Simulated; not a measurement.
**HgI$_{2}$ in P-3m1**

Space group P-3m1 (No. 164); a = 4.381 Å, b = 4.381 Å, c = 7.624 Å, α = 90.00°, β = 90.00°, γ = 120.00°

| atom | site | symmetry | x | y | z |
|---|---|---|---|---|---|
| Hg | 1a | -3m. | 0.0000 | 0.0000 | 0.0000 |
| I | 2d | 3m. | 0.3333 | 0.6667 | 0.2279 |

Q: Decompose the zone-centre vibrations into irreducible representations and say which are IR or Raman active.

A: Point group -3m, 3 atoms in the primitive cell, 9 modes. Γ = A1g + Eg + 2A2u + 2Eu. Acoustic: A2u + Eu. IR active: A2u + Eu. Raman active: A1g + Eg. Silent: none. (Labels as in phonopy's character tables, standard setting.)

Relaxed structure: PBE, not spin-polarised, no dispersion term. This is a model phase: the elements were set into a structure type, and it need not exist. By spglib and pymatgen, symprec 0.01 Å.
